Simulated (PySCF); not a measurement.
Gas-phase reaction: Br2 + F2 → 2 BrF

Method: PySCF energies (xtb for GFN2) plus ideal-gas RRHO corrections (1 bar). † marks an energy on the PBE0/def2-TZVP geometry and frequencies; other levels use their own. MP2 and CCSD(T) freeze the core. All species are closed-shell singlets. Br: all electrons, no relativistic terms. MP2 isn't extrapolated to the basis-set limit; its ΔH°(298 K) is -126.0 kJ in def2-SVP and -154.0 kJ in def2-TZVPP. CCSD(T) isn't extrapolated to the basis-set limit; its ΔH°(298 K) is -116.3 kJ in def2-SVP and -142.9 kJ in def2-TZVPP. The harmonic model lacks anharmonicity and excited electronic states, which grow with temperature; levels with a mode under 35 cm⁻¹ are left out.

| level | ΔE electronic, kJ | ΔH°(298 K), kJ | ΔS°(298 K), J/K | ΔG°(2500 K), kJ |
|---|---|---|---|---|
| CCSD(T)/def2-TZVPP† | -142 | -143 | 10 | -169 |
| GFN2-xTB | -105 | -106 | 11 | -134 |
| MP2/def2-TZVPP† | -153 | -154 | 10 | -180 |
| PBE/def2-SVP | -118 | -118 | 10 | -145 |
| ωB97M-V/def2-TZVP† | -152 | -153 | 10 | -179 |
| ωB97X-V/def2-TZVP† | -152 | -153 | 10 | -179 |
ΔH° is lowest at MP2/def2-TZVPP† and highest at GFN2-xTB. No reference value is set beside these.
